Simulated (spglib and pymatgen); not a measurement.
**Zn(InS2)2 structure problem**

```yaml
crystal:
  lattice:
    - [3.92476, 0.00000, 0.00000]
    - [-1.96238, 3.39894, 0.00000]
    - [0.00000, 0.00000, 25.30957]
  atoms:
    - { symbol: Zn, position: [0.00000, 0.00000, 0.41189] }
    - { symbol: Zn, position: [0.00000, 0.00000, 0.91189] }
    - { symbol: In, position: [0.33333, 0.66667, 0.09736] }
    - { symbol: In, position: [0.66667, 0.33333, 0.59736] }
    - { symbol: In, position: [0.66667, 0.33333, 0.25556] }
    - { symbol: In, position: [0.33333, 0.66667, 0.75556] }
    - { symbol: S, position: [0.66667, 0.33333, 0.43172] }
    - { symbol: S, position: [0.33333, 0.66667, 0.93172] }
    - { symbol: S, position: [0.33333, 0.66667, 0.19436] }
    - { symbol: S, position: [0.66667, 0.33333, 0.69436] }
    - { symbol: S, position: [0.00000, 0.00000, 0.30514] }
    - { symbol: S, position: [0.00000, 0.00000, 0.80514] }
    - { symbol: S, position: [0.00000, 0.00000, 0.55447] }
    - { symbol: S, position: [0.00000, 0.00000, 0.05447] }
```

Problem. Give it as an XYZ file.

Solution. 
```xyz
14
Lattice="3.9248 0.0000 0.0000 -1.9624 3.3989 0.0000 0.0000 0.0000 25.3096" Properties=species:S:1:pos:R:3 pbc="T T T"
Zn     0.0000     0.0000    10.4248
Zn     0.0000     0.0000    23.0795
In     0.0000     2.2660     2.4641
In     1.9624     1.1330    15.1189
In     1.9624     1.1330     6.4681
In     0.0000     2.2660    19.1229
S      1.9624     1.1330    10.9266
S      0.0000     2.2660    23.5814
S      0.0000     2.2660     4.9192
S      1.9624     1.1330    17.5740
S      0.0000     0.0000     7.7230
S      0.0000     0.0000    20.3777
S      0.0000     0.0000    14.0334
S      0.0000     0.0000     1.3786
```

Structure: Materials Project mp-560262, relaxed with DFT. (spglib and pymatgen; tolerance 0.01 Å.)
